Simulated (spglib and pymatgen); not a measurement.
**Ta₅Ge₃ in P6₃/mcm**

Space group P6₃/mcm (No. 193); a = b = 7.6546 Å, c = 5.3466 Å, α = β = 90.00°, γ = 120.00°

| atom | site | symmetry | x | y | z |
|---|---|---|---|---|---|
| Ta | 6g | m2m | 0.2375 | 0.2375 | 0.7500 |
| Ta | 4d | 3.2 | 0.3333 | 0.6667 | 0.0000 |
| Ge | 6g | m2m | 0.3970 | 0.3970 | 0.2500 |

List all atoms of the conventional cell.

16 atoms, in fractional coordinates:

```json
[
 {"atom": "Ta", "x": "0.0000", "y": "0.2375", "z": "0.2500"},
 {"atom": "Ta", "x": "0.0000", "y": "0.7625", "z": "0.7500"},
 {"atom": "Ta", "x": "0.2375", "y": "0.0000", "z": "0.2500"},
 {"atom": "Ta", "x": "0.2375", "y": "0.2375", "z": "0.7500"},
 {"atom": "Ta", "x": "0.7625", "y": "0.0000", "z": "0.7500"},
 {"atom": "Ta", "x": "0.7625", "y": "0.7625", "z": "0.2500"},
 {"atom": "Ta", "x": "0.3333", "y": "0.6667", "z": "0.0000"},
 {"atom": "Ta", "x": "0.3333", "y": "0.6667", "z": "0.5000"},
 {"atom": "Ta", "x": "0.6667", "y": "0.3333", "z": "0.0000"},
 {"atom": "Ta", "x": "0.6667", "y": "0.3333", "z": "0.5000"},
 {"atom": "Ge", "x": "0.0000", "y": "0.3970", "z": "0.7500"},
 {"atom": "Ge", "x": "0.0000", "y": "0.6030", "z": "0.2500"},
 {"atom": "Ge", "x": "0.3970", "y": "0.0000", "z": "0.7500"},
 {"atom": "Ge", "x": "0.3970", "y": "0.3970", "z": "0.2500"},
 {"atom": "Ge", "x": "0.6030", "y": "0.0000", "z": "0.2500"},
 {"atom": "Ge", "x": "0.6030", "y": "0.6030", "z": "0.7500"}
]
```

Structure: Materials Project mp-17013, relaxed with DFT. By spglib and pymatgen, symprec 0.01 Å.
